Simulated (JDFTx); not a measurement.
ZrOs(100) slab cut from bulk ZrOs (space group Pm-3m, indices of the conventional cell, lattice of the Materials Project entry mp-11541, not re-optimised): 5 atoms in 5 planes, a 1x1 cell of 10.74 Å² (|a| = 3.276, |b| = 3.276 Å), 6.6 Å between the outermost planes, Zr outermost, slab composition Zr3Os2, cell height 22.6 Å, 6×6×1 k mesh, Fermi smearing 0.01 Ha, no spin polarisation. Whether this polymorph is the ambient one wasn't checked. Neither spin polarisation nor a larger cell was tried.

All numbers are PBE, GBRV ultrasoft potentials, plane waves to 20/100 Ha results from JDFTx (a modified build), not measurements. Vacuum. The outer atoms relax from bulk positions, keeping the cell's symmetry; the lattice is not PBE's own optimum in this code, and that strain can shift the moves by a few hundredths of an ångström. Input:

```
lattice \
  6.1916687501 0.0000000000 0.0000000000 \
  0.0000000000 6.1916687501 0.0000000000 \
  0.0000000000 0.0000000000 42.7078104165
coords-type Lattice
ion Os 0.0000000000 0.0000000000 -0.0724887170 0
ion Os 0.0000000000 0.0000000000 0.0724887170 0
ion Zr 0.5000000000 0.5000000000 -0.1449774340 1
ion Zr 0.5000000000 0.5000000000 0.0000000000 0
ion Zr 0.5000000000 0.5000000000 0.1449774340 1
ion-species pseudo/os_pbe_v1.2.upf
ion-species pseudo/zr_pbe_v1.upf
elec-cutoff 20 100
elec-ex-corr gga-PBE
coulomb-interaction Slab 001
coulomb-truncation-embed 0 0 0
kpoint-folding 6 6 1
elec-smearing Fermi 0.01
lcao-params 10
elec-n-bands 46
electronic-scf nIterations 100 energyDiffThreshold 1e-07
ionic-minimize nIterations 10 energyDiffThreshold 1e-5 knormThreshold 4e-4
dump-name vac.$VAR
dump End State Ecomponents EigStats BandEigs Forces ElecDensity IonicPositions Fillings Kpoints Dtot
```

How far do the free atoms of the upper face move along the normal, and how much energy is released?

Zr (atom 5) -0.07 Å (positive: outward). The free energy falls by 0.045 eV per cell, 34 mJ/m².
